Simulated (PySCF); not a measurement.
Gas-phase reaction: SnHF3 + H = SnH2F2 + F

Computed with PySCF (xtb for GFN2) and rigid-rotor harmonic-oscillator thermochemistry at 1 bar. † marks an energy on the PBE0/def2-TZVP geometry and frequencies; other levels use their own. MP2 and CCSD(T) freeze the core. Open shells (unrestricted): H (multiplicity 2), F (multiplicity 2); the rest are closed-shell singlets. GFN2 has no spin-polarisation term. Spin-orbit splitting is ignored; it lowers the true energy and changes the entropy of F. Sn: scalar-relativistic def2 core potential, no spin-orbit coupling. SnHF3, SnH2F2: computed as isolated molecules; such fragments, hydroxides, amides, oligomers or adducts are transient or little studied in the gas. MP2 isn't extrapolated to the basis-set limit. CCSD(T) isn't extrapolated to the basis-set limit.

```tsv
level	ΔH°(298 K), kJ
CCSD(T)/def2-SVP†	…
GFN2-xTB	63
HF/def2-TZVP†	86
M06-2X/def2-TZVP†	…
MP2/def2-SVP†	185
MP2/def2-TZVPP†	…
PBE/def2-SVP	186
PBE/def2-TZVP†	…
r2SCAN/def2-TZVP†	174
LDA/def2-TZVP†	230
ωB97X-V/def2-TZVP†	169
```

**Question.** What belongs in the gaps?

**Answer.** 
- CCSD(T)/def2-SVP†, ΔH°(298 K), kJ: 141
- M06-2X/def2-TZVP†, ΔH°(298 K), kJ: 181
- MP2/def2-TZVPP†, ΔH°(298 K), kJ: 200
- PBE/def2-TZVP†, ΔH°(298 K), kJ: 193
